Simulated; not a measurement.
The work function (top / bottom face where they differ) in a series of structures.

Cell A: a slab of TaN (rock salt, Fm-3m) cut along (100), 35 atoms, square cell of 6.25 Å (39.0 Å²), symmetry Cmm2 within 0.02 Å, 10.0 Å thick under 16 Å of vacuum, in-plane vectors held at the crystal's; planes from bottom to top: Ta4N4 × 4 | N | H2; added, foreign or displaced atoms, above the top plane and below the bottom plane: N bound to 5 Ta at 2.18–2.73 Å; NH2 bound through N to 1 Ta at 2.02 Å; partly filled levels (a metallic host or states in the gap) with PBE; spin state with PBE: no moments, k-point mesh 4×4×1.
```yaml
crystal:
  lattice:
    - [6.24692, 0.00000, 0.00000]
    - [0.00000, 6.24692, 0.00000]
    - [0.00000, 0.00000, 25.61756]
  atoms:
    - { symbol: Ta, position: [0.01622, 0.01627, 0.31606] }
    - { symbol: N, position: [0.25000, 0.25000, 0.28821] }
    - { symbol: N, position: [0.99848, 0.99847, 0.40242] }
    - { symbol: Ta, position: [0.25000, 0.25000, 0.39471] }
    - { symbol: Ta, position: [0.00541, 0.00540, 0.49292] }
    - { symbol: N, position: [0.25000, 0.25000, 0.48104] }
    - { symbol: N, position: [0.99589, 0.99589, 0.58204] }
    - { symbol: Ta, position: [0.25000, 0.25000, 0.57804] }
    - { symbol: Ta, position: [0.01636, 0.48358, 0.31587] }
    - { symbol: N, position: [0.25000, 0.75000, 0.30360] }
    - { symbol: N, position: [0.99889, 0.50113, 0.40143] }
    - { symbol: Ta, position: [0.25000, 0.75000, 0.39245] }
    - { symbol: Ta, position: [0.99922, 0.50079, 0.49090] }
    - { symbol: N, position: [0.25000, 0.75000, 0.48229] }
    - { symbol: N, position: [0.99588, 0.50413, 0.57910] }
    - { symbol: Ta, position: [0.25000, 0.75000, 0.56681] }
    - { symbol: Ta, position: [0.48364, 0.01642, 0.31587] }
    - { symbol: N, position: [0.75000, 0.25000, 0.30353] }
    - { symbol: N, position: [0.50111, 0.99887, 0.40143] }
    - { symbol: Ta, position: [0.75000, 0.25000, 0.39243] }
    - { symbol: Ta, position: [0.50078, 0.99921, 0.49090] }
    - { symbol: N, position: [0.75000, 0.25000, 0.48227] }
    - { symbol: N, position: [0.50412, 0.99587, 0.57910] }
    - { symbol: Ta, position: [0.75000, 0.25000, 0.56679] }
    - { symbol: Ta, position: [0.48378, 0.48373, 0.31606] }
    - { symbol: N, position: [0.75000, 0.75000, 0.31317] }
    - { symbol: N, position: [0.50152, 0.50153, 0.40242] }
    - { symbol: Ta, position: [0.75000, 0.75000, 0.39399] }
    - { symbol: Ta, position: [0.49459, 0.49460, 0.49292] }
    - { symbol: N, position: [0.75000, 0.75000, 0.48483] }
    - { symbol: N, position: [0.50411, 0.50411, 0.58204] }
    - { symbol: Ta, position: [0.75000, 0.75000, 0.56823] }
    - { symbol: N, position: [0.25000, 0.25000, 0.65707] }
    - { symbol: H, position: [0.34456, 0.34444, 0.67973] }
    - { symbol: H, position: [0.15544, 0.15556, 0.67973] }
```

Cell B: a slab of TaN (rock salt, Fm-3m) cut along (100), 38 atoms, square cell of 6.25 Å (39.0 Å²), symmetry Pmm2 within 0.02 Å, 9.7 Å thick under 16 Å of vacuum, in-plane vectors held at the crystal's; planes from bottom to top: Ta4N4 × 4 | N2 | H4; added, foreign or displaced atoms, above the top plane: two times NH2 bound through N to 1 Ta at 2.02 Å; partly filled levels (a metallic host or states in the gap) with PBE; spin state with PBE: run without spin, k-point mesh 4×4×1.
```yaml
crystal:
  lattice:
    - [6.24692, 0.00000, 0.00000]
    - [0.00000, 6.24692, 0.00000]
    - [0.00000, 0.00000, 25.61756]
  atoms:
    - { symbol: Ta, position: [0.00000, 0.00000, 0.31874] }
    - { symbol: N, position: [0.25000, 0.25000, 0.30381] }
    - { symbol: N, position: [0.00000, 0.00000, 0.40291] }
    - { symbol: Ta, position: [0.25000, 0.25000, 0.39627] }
    - { symbol: Ta, position: [0.00000, 0.00000, 0.49436] }
    - { symbol: N, position: [0.25000, 0.25000, 0.48379] }
    - { symbol: N, position: [0.00000, 0.00000, 0.58183] }
    - { symbol: Ta, position: [0.25000, 0.25000, 0.57856] }
    - { symbol: Ta, position: [0.00000, 0.50000, 0.31790] }
    - { symbol: N, position: [0.25000, 0.75000, 0.30338] }
    - { symbol: N, position: [0.00000, 0.50000, 0.40025] }
    - { symbol: Ta, position: [0.25000, 0.75000, 0.39352] }
    - { symbol: Ta, position: [0.00000, 0.50000, 0.48911] }
    - { symbol: N, position: [0.25000, 0.75000, 0.48199] }
    - { symbol: N, position: [0.00000, 0.50000, 0.57449] }
    - { symbol: Ta, position: [0.25000, 0.75000, 0.56610] }
    - { symbol: Ta, position: [0.50000, 0.00000, 0.31790] }
    - { symbol: N, position: [0.75000, 0.25000, 0.30338] }
    - { symbol: N, position: [0.50000, 0.00000, 0.40025] }
    - { symbol: Ta, position: [0.75000, 0.25000, 0.39352] }
    - { symbol: Ta, position: [0.50000, 0.00000, 0.48911] }
    - { symbol: N, position: [0.75000, 0.25000, 0.48199] }
    - { symbol: N, position: [0.50000, 0.00000, 0.57449] }
    - { symbol: Ta, position: [0.75000, 0.25000, 0.56610] }
    - { symbol: Ta, position: [0.50000, 0.50000, 0.31874] }
    - { symbol: N, position: [0.75000, 0.75000, 0.30381] }
    - { symbol: N, position: [0.50000, 0.50000, 0.40291] }
    - { symbol: Ta, position: [0.75000, 0.75000, 0.39627] }
    - { symbol: Ta, position: [0.50000, 0.50000, 0.49436] }
    - { symbol: N, position: [0.75000, 0.75000, 0.48379] }
    - { symbol: N, position: [0.50000, 0.50000, 0.58183] }
    - { symbol: Ta, position: [0.75000, 0.75000, 0.57856] }
    - { symbol: N, position: [0.25000, 0.25000, 0.65734] }
    - { symbol: H, position: [0.34364, 0.34469, 0.68017] }
    - { symbol: H, position: [0.15636, 0.15531, 0.68017] }
    - { symbol: N, position: [0.75000, 0.75000, 0.65734] }
    - { symbol: H, position: [0.84364, 0.84469, 0.68017] }
    - { symbol: H, position: [0.65636, 0.65531, 0.68017] }
```

Computed with an electronic-structure code (plane waves, PAW), the program's default PAW set, cutoff 420 eV, 500 eV for r2SCAN. The structures are at rest with PBE, within the held lattices; other levels are single points on them. Neutral cells; Fermi-Dirac smearing of at most 0.05 eV in the solids, energies taken to zero width. The lattices are those relaxed with PBE, so at other levels the solids can be strained, which adds to the spread. Larger cells are relaxed from a start prepared with the learned potential CHGNet, on a coarser mesh till forces fall under 0.03 eV/Å, which some starts already meet. The structures are the rest points that the relaxations reached, not proven lowest. The runs are scalar-relativistic, without spin-orbit coupling. No correction for cell size. A dispersion term ran beside these levels; it doesn't touch the electrons. Vacuum level less Fermi level; the slabs are metallic.

Task: Predict the work function (top / bottom face where they differ) (eV) of each cell with PBE.

Result: 
| cell | PBE |
|---|---|
| A | 3.07 / 3.42 |
| B | 2.72 / 3.00 |

With PBE the top face's value of A exceeds that of B by 0.35 eV.

Task: And at the other levels?

Result: 
```tsv
system	r2SCAN
A	3.02 / 3.36
B	2.72 / 2.90
```

With r2SCAN the top face's value of A exceeds that of B by 0.3 eV.

The program is a quantum-chemistry and plane-wave code.
